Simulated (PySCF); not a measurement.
Gas-phase reaction: GeH2 + 3 GeO2 ⇌ 2 Ge2O2 + H2O2

Energies from PySCF, thermal terms from the rigid-rotor harmonic-oscillator model, ideal gas at 1 bar. † marks an energy on the PBE0/def2-TZVP geometry and frequencies; other levels use their own. 6-31G* has spherical d functions here. All species are closed-shell singlets. Ge: all electrons, no relativistic terms. GeH2, GeO2, Ge2O2: computed as isolated molecules; such fragments, hydroxides, amides, oligomers or adducts are transient or little studied in the gas.

LDA/def2-TZVP† gives ΔH°(298 K) = -707 kJ.

Question: What do PBE0/def2-QZVP†, HF/6-31G*, ωB97M-V/def2-TZVP† give?

Answer: PBE0/def2-QZVP†: -714 kJ; HF/6-31G*: -870 kJ; ωB97M-V/def2-TZVP†: -763 kJ. For scale, ΔH°(298 K) is -707 kJ at this level, -763 kJ at ωB97M-V/def2-TZVP†, and runs from -870 to -565 kJ over the 20 levels computed.
